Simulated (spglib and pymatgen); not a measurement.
# Cr$_{5}$InS$_{8}$ in Cm

Space group Cm (No. 8); a = 18.039 Å, b = 3.475 Å, c = 8.686 Å, α = 90.00°, β = 105.35°, γ = 90.00°

| atom | site | symmetry | x | y | z |
|---|---|---|---|---|---|
| Cr | 2a | m | 0.2962 | 0.5000 | 0.1656 |
| Cr | 2a | m | 0.2044 | 0.0000 | 0.8350 |
| Cr | 2a | m | 0.4997 | 0.0000 | 0.4997 |
| Cr | 2a | m | 0.1587 | 0.0000 | 0.4723 |
| Cr | 2a | m | 0.3429 | 0.5000 | 0.5301 |
| In | 2a | m | 0.0177 | 0.0000 | 0.0039 |
| S | 2a | m | 0.0845 | 0.5000 | 0.3245 |
| S | 2a | m | 0.4170 | 0.0000 | 0.6763 |
| S | 2a | m | 0.2631 | 0.0000 | 0.3461 |
| S | 2a | m | 0.2379 | 0.5000 | 0.6568 |
| S | 2a | m | 0.4228 | 0.5000 | 0.3519 |
| S | 2a | m | 0.0771 | 0.0000 | 0.6477 |
| S | 2a | m | 0.1708 | 0.5000 | 0.9887 |
| S | 2a | m | 0.3282 | 0.0000 | 0.0119 |

Question: List all atoms of the conventional cell.

Answer: 28 atoms, in fractional coordinates:

```json
[
 {"atom": "Cr", "x": "0.2962", "y": "0.5000", "z": "0.1656"},
 {"atom": "Cr", "x": "0.7962", "y": "0.0000", "z": "0.1656"},
 {"atom": "Cr", "x": "0.2044", "y": "0.0000", "z": "0.8350"},
 {"atom": "Cr", "x": "0.7044", "y": "0.5000", "z": "0.8350"},
 {"atom": "Cr", "x": "0.4997", "y": "0.0000", "z": "0.4997"},
 {"atom": "Cr", "x": "0.9997", "y": "0.5000", "z": "0.4997"},
 {"atom": "Cr", "x": "0.1587", "y": "0.0000", "z": "0.4723"},
 {"atom": "Cr", "x": "0.6587", "y": "0.5000", "z": "0.4723"},
 {"atom": "Cr", "x": "0.3429", "y": "0.5000", "z": "0.5301"},
 {"atom": "Cr", "x": "0.8429", "y": "0.0000", "z": "0.5301"},
 {"atom": "In", "x": "0.0177", "y": "0.0000", "z": "0.0039"},
 {"atom": "In", "x": "0.5177", "y": "0.5000", "z": "0.0039"},
 {"atom": "S", "x": "0.0845", "y": "0.5000", "z": "0.3245"},
 {"atom": "S", "x": "0.5845", "y": "0.0000", "z": "0.3245"},
 {"atom": "S", "x": "0.4170", "y": "0.0000", "z": "0.6763"},
 {"atom": "S", "x": "0.9170", "y": "0.5000", "z": "0.6763"},
 {"atom": "S", "x": "0.2631", "y": "0.0000", "z": "0.3461"},
 {"atom": "S", "x": "0.7631", "y": "0.5000", "z": "0.3461"},
 {"atom": "S", "x": "0.2379", "y": "0.5000", "z": "0.6568"},
 {"atom": "S", "x": "0.7379", "y": "0.0000", "z": "0.6568"},
 {"atom": "S", "x": "0.4228", "y": "0.5000", "z": "0.3519"},
 {"atom": "S", "x": "0.9228", "y": "0.0000", "z": "0.3519"},
 {"atom": "S", "x": "0.0771", "y": "0.0000", "z": "0.6477"},
 {"atom": "S", "x": "0.5771", "y": "0.5000", "z": "0.6477"},
 {"atom": "S", "x": "0.1708", "y": "0.5000", "z": "0.9887"},
 {"atom": "S", "x": "0.6708", "y": "0.0000", "z": "0.9887"},
 {"atom": "S", "x": "0.3282", "y": "0.0000", "z": "0.0119"},
 {"atom": "S", "x": "0.8282", "y": "0.5000", "z": "0.0119"}
]
```

Coordinates from mp-1226160 of the Materials Project (computed, not measured). Analysis: spglib and pymatgen, 0.01 Å.
